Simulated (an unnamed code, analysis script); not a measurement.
## CrB2: anisotropy, cost against accuracy: cost of one run

unnamed code; unnamed-code DFT on spinors with self-consistent spin-orbit coupling, moments typed along an axis; PBEsol, PAW set soft_1; PAW set soft_1. The cell holds 6 atoms.

Contents of input.yaml:

```yaml
crystal:
  lattice:
    - [2.97, 0.0, 0.0]
    - [-2.97, 5.1441908984, 0.0]
    - [0.0, 0.0, 3.07]
  atoms:
    - { symbol: Cr, position: [0.0, 0.0, 0.0], spin: 1.16, spin_axis: [0.0, 0.0, 1.0] }
    - { symbol: Cr, position: [0.0, 0.5, 0.0], spin: 1.16, spin_axis: [0.0, 0.0, -1.0] }
    - { symbol: B, position: [0.3333333333, 0.3333333334, 0.5] }
    - { symbol: B, position: [0.3333333333, 0.8333333333, 0.5] }
    - { symbol: B, position: [0.6666666667, 0.1666666666, 0.5] }
    - { symbol: B, position: [0.6666666667, 0.6666666666, 0.5] }
kpoints:
  mp_grid: { grid: [16, 8, 13] }
hamiltonian:
  xc: pbesol
  pseudopotentials: { kind: paw_fr, paw: { folder: soft_1 }, xc_functional: pbe }
scf:
  occupations: { method: fermi_dirac, width: 0.05 }
  max_iter: 120
  convergence: { dr2_threshold: 1.0e-08 }
  lower_state_search: "off"
basis:
  ecutwfc: 420.0
magnetization:
  noncollinear: true
  spin_orbit: true
output:
  hubbard: { sites: [{ species: Cr, l: d }] }
```

The run is started by

```
dft run input.yaml --threads 1 --pin off --max-ram 2560MiB --backend cpu --events-out ev --progress --plain --runs-dir out
```

For reference, a run of the same kind (6 atoms, 125 k-points, 52 bands, 895 plane waves and two-component spinors; 16 SCF cycles) took 2.5 min and 0.79 GiB on the same hardware.

What time and memory should one allow on 1 thread of Arm Neoverse V2, shared host?

A cutoff of 420 eV is a sphere of radius 10.5 Å⁻¹, so a cell of 47 Å³ holds about V·G³/6π² = 917 plane waves. Symmetry cuts the 16×8×13 mesh from 1664 to 287 points. The run has 287 k-points, 52 bands, 895 plane waves and two-component spinors. Taking the work of a cycle as k-points × spins × bands × plane waves, that is 2.3 times the reference, or 5.7 min at the reference's 16 cycles. The run needed as many. One copy of the wavefunctions takes 0.4 GiB at 16 bytes a coefficient, against 0.17 GiB in the reference; grids, projectors and work arrays come on top. Measured: about 5.7 min, with a peak of 1.3 GiB. The estimate holds within 25 %.

[Logs and program files are shortened in this print: banners, set-up blocks, solver, clock and traceback lines can be left out without a mark of their own.]

[Logs are printed without paths, hosts, clocks, repeated set-up lines and the standing remarks that a program may print on its own settings, such as how far it seeks lower states.]

[Hosts, paths, dates, database ids (printed as entryN), source tags and the programs' standing remarks are cut or masked in the printed files.]
